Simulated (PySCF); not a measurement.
Gas-phase reaction: CH2CHF → HF + 2 CH

Energies from PySCF (xtb for GFN2), thermal terms from the rigid-rotor harmonic-oscillator model, ideal gas at 1 bar. † marks an energy on the PBE0/def2-TZVP geometry and frequencies; other levels use their own. Open shells (unrestricted): CH (multiplicity 2, electronic degeneracy 4); the rest are closed-shell singlets. GFN2 has no spin-polarisation term. Spin-orbit splitting is ignored; it lowers the true energy and changes the entropy of CH. B3LYP is the form with VWN-RPA correlation. The harmonic model lacks anharmonicity and excited electronic states, which grow with temperature; levels with a mode under 35 cm⁻¹ are left out. Warning, spin contamination: CH (B3LYP/def2-TZVP†, BLYP/def2-TZVP†, PBE0/def2-SVP†, ωB97X-V/def2-TZVP†).

ΔH° and ΔS° at 298 K: B3LYP/def2-TZVP† 1063 kJ, 287 J/K; BLYP/def2-TZVP† 1061 kJ, 287 J/K; GFN2-xTB 1315 kJ, 286 J/K; PBE0/def2-SVP† 1147 kJ, 287 J/K; ωB97X-V/def2-TZVP† 1081 kJ, 287 J/K.

### Question
With the heat capacities included, give log10 K (1 bar) at 1000, 1200, 1800, 2000, 2500 K from B3LYP/def2-TZVP†, BLYP/def2-TZVP†, GFN2-xTB, PBE0/def2-SVP†, ωB97X-V/def2-TZVP†.

### Answer
```json
[
 {"T (K)": "1000", "B3LYP/def2-TZVP†": "-40.0", "BLYP/def2-TZVP†": "-39.9", "GFN2-xTB": "-53.2", "PBE0/def2-SVP†": "-44.4", "ωB97X-V/def2-TZVP†": "-40.9"},
 {"T (K)": "1200", "B3LYP/def2-TZVP†": "-30.7", "BLYP/def2-TZVP†": "-30.6", "GFN2-xTB": "-41.7", "PBE0/def2-SVP†": "-34.3", "ωB97X-V/def2-TZVP†": "-31.4"},
 {"T (K)": "1800", "B3LYP/def2-TZVP†": "-15.2", "BLYP/def2-TZVP†": "-15.2", "GFN2-xTB": "-22.6", "PBE0/def2-SVP†": "-17.7", "ωB97X-V/def2-TZVP†": "-15.7"},
 {"T (K)": "2000", "B3LYP/def2-TZVP†": "-12.1", "BLYP/def2-TZVP†": "-12.1", "GFN2-xTB": "-18.8", "PBE0/def2-SVP†": "-14.3", "ωB97X-V/def2-TZVP†": "-12.6"},
 {"T (K)": "2500", "B3LYP/def2-TZVP†": "-6.6", "BLYP/def2-TZVP†": "-6.6", "GFN2-xTB": "-12.0", "PBE0/def2-SVP†": "-8.4", "ωB97X-V/def2-TZVP†": "-7.0"}
]
```
